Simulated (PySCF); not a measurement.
Gas-phase reaction: 5 WO₂F₂ + H₂O₂ = 2 WF₅OH + 3 WO₃ + O

Method: PySCF energies (xtb for GFN2) plus ideal-gas RRHO corrections (1 bar). † marks an energy on the PBE0/def2-TZVP geometry and frequencies; other levels use their own. MP2 freezes the core. Open shells (unrestricted): O (multiplicity 3); the rest are closed-shell singlets. GFN2 has no spin-polarisation term. Spin-orbit splitting is ignored; it lowers the true energy and changes the entropy of O. B3LYP is the form with VWN-RPA correlation. W: scalar-relativistic def2 core potential, no spin-orbit coupling. WO₂F₂, WF₅OH: computed as isolated molecules; such fragments, hydroxides, amides, oligomers or adducts are transient or little studied in the gas. MP2 isn't extrapolated to the basis-set limit. Warning, point group unlike the PBE0 one: H₂O₂, WF₅OH, WO₂F₂ (GFN2-xTB).

```tsv
level	ΔH°(298 K), kJ
B3LYP/def2-TZVP†	971
GFN2-xTB	471
HF/def2-TZVP†	871
MP2/def2-SVP†	___
PBE/def2-TZVP†	___
LDA/def2-TZVP†	___
ωB97M-V/def2-TZVP†	994
```

**Question.** Some entries are withheld; supply them.

**Answer.** 
- MP2/def2-SVP†, ΔH°(298 K), kJ: 993
- PBE/def2-TZVP†, ΔH°(298 K), kJ: 966
- LDA/def2-TZVP†, ΔH°(298 K), kJ: 957
